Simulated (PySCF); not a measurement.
Computed shifts of a molecule CH4GeO2, HF/pcSseg-1 run with PySCF, GIAO, gas phase, equivalent atoms averaged, in ppm (number of nuclei): ¹³C: 239.7 (1). ¹H: 11.85 (1), 4.91 (1), 4.82 (1), 1.26 (1). References: ¹⁷O against H2O (σ = 333.0 ppm); ¹³C against TMS (σ = 192.6 ppm); ⁷³Ge against GeH4 (σ = 1776.1 ppm); ¹H against TMS (σ = 31.99 ppm), references at their B3LYP-D3(BJ)/def2-TZVP geometries, non-relativistic. Geometry optimised at B3LYP-D3(BJ)/def2-SVP. The values are those of a single conformer.

Q: Pick the molecule that these values belong to.
(A) O=[CH][GeH2][OH]
(B) C1[O][GeH2][O]1
(C) O=C[O][GeH3]
(D) O=[C](O)[GeH3]

A: A, O=[CH][GeH2][OH]
